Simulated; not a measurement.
A self-consistent single point of MgSe (I4mm, 2 atoms in the cell) with the unnamed code.

Method of the run: PBE, PAW files (plane waves; the unnamed code).

```xyz
2
Lattice="0.0000 2.7437 2.7437 2.7437 0.0000 2.7437 2.7437 2.7437 0.0000" Properties=species:S:1:pos:R:3 pbc="T T T"
Mg     0.0000     0.0000     0.0500
Se     2.7437     2.7437     2.7437
```

Reference input (self-consistent single point, DFT, PBE, plane waves, PAW files): basis.ecutwfc = 420 eV; kpoints.mp_grid.grid = 8 8 8; hamiltonian.xc = pbe; hamiltonian.pseudopotentials = {kind: paw} (the program's default PAW files); scf.occupations.method = fermi_dirac; scf.occupations.width = 0.02 eV. This run's input differs from it in these lines:

Input for the unnamed code:
```diff
@@ -12,3 +12,3 @@
   mp_grid:
-    grid: [8, 8, 8]
+    grid: [11, 11, 11]
 hamiltonian:
```

Log, with long lists cut:

```
SCF iter   1: F=—  HF=-7395.479277 eV  |F-HF|=—  |Δ(HF+E_count)|=         —  Δρ=4.56e-2  dr2=5.04e-1  ethr=3.10e-3  ⟨swp⟩=6.0  Hψ=10954  notcnv=0
all-band conjugate gradients solve this SCF's bands
preconditioner: auto → none
SCF iter   2: F=—  HF=-7395.352726 eV  |F-HF|=—  |Δ(HF+E_count)|=   1.27e-1  Δρ=1.76e-2  dr2=7.28e-2  ethr=1.94e-3  ⟨swp⟩=2.2  Hψ=4527  notcnv=0
SCF iter   3: F=—  HF=-7395.365832 eV  |F-HF|=—  |Δ(HF+E_count)|=   1.31e-2  Δρ=4.82e-3  dr2=5.55e-3  ethr=2.80e-4  ⟨swp⟩=3.0  Hψ=4168  notcnv=0
SCF iter   4: F=—  HF=-7395.368115 eV  |F-HF|=—  |Δ(HF+E_count)|=   2.28e-3  Δρ=7.43e-4  dr2=2.14e-4  ethr=2.14e-5  ⟨swp⟩=2.2  Hψ=4187  notcnv=0
SCF iter   5: F=—  HF=-7395.368261 eV  |F-HF|=—  |Δ(HF+E_count)|=   1.46e-4  Δρ=1.83e-4  dr2=5.15e-6  ethr=8.23e-7  ⟨swp⟩=2.0  Hψ=4164  notcnv=0
SCF iter   6: F=—  HF=-7395.368270 eV  |F-HF|=—  |Δ(HF+E_count)|=   8.87e-6  Δρ=2.80e-5  dr2=2.97e-7  ethr=1.98e-8  ⟨swp⟩=2.0  Hψ=2646  notcnv=0
SCF iter   7: F=-7395.368270 eV  HF=-7395.368270 eV  |F-HF|=3.85e-10  |Δ(HF+E_count)|=   1.23e-7  Δρ=3.61e-6  dr2=5.16e-9  ethr=3.85e-10  ⟨swp⟩=5.3  Hψ=10290  notcnv=0
SCF 1 converged in 7 iterations: F = -7395.368270 eV  dr2 = 5.16e-9
Free energy (F): -7395.368270 eV
Internal energy: -7395.368270 eV  (E = F + TS)
E sigma→0 (E₀):  -7395.368270 eV
Fermi energy:    8.178018 eV
--- Forces (eV/Å), atoms counted from 1 ---
  atom   1  Mg     0.00000000     0.00000000    -0.11109881
  atom   2  Se     0.00000000     0.00000000     0.11105681
--- Stress (GPa, compression-positive) ---
        0.690893       0.000000       0.000000
        0.000000       0.690893       0.000000
        0.000000       0.000000       0.921310
  P = ⅓ Tr σ = 0.7677 GPa (7.677 kbar)
  The stress holds the Pulay correction. Without it, at fixed plane waves, as pw.x and ABINIT print it: P = 0.7591 GPa
```

The run converged in 7 iterations. Against the reference run the free energy is nearly the same (within 1 meV/atom), the pressure stays at 0.77 GPa, the largest force stays at 0.111 eV/Å and the gap on the mesh goes from 1.791 to 1.877 eV.

The starting cell has typed, rounded lattice constants, without a prior relaxation at this level. Its lattice was rescaled by up to half a per cent. One atom was moved a little off its site on purpose. The unnamed code's pressure includes its estimate of the finite-basis (Pulay) stress. Another mesh or the band path of this cell gives a smaller gap, so this value is not converged in the mesh.
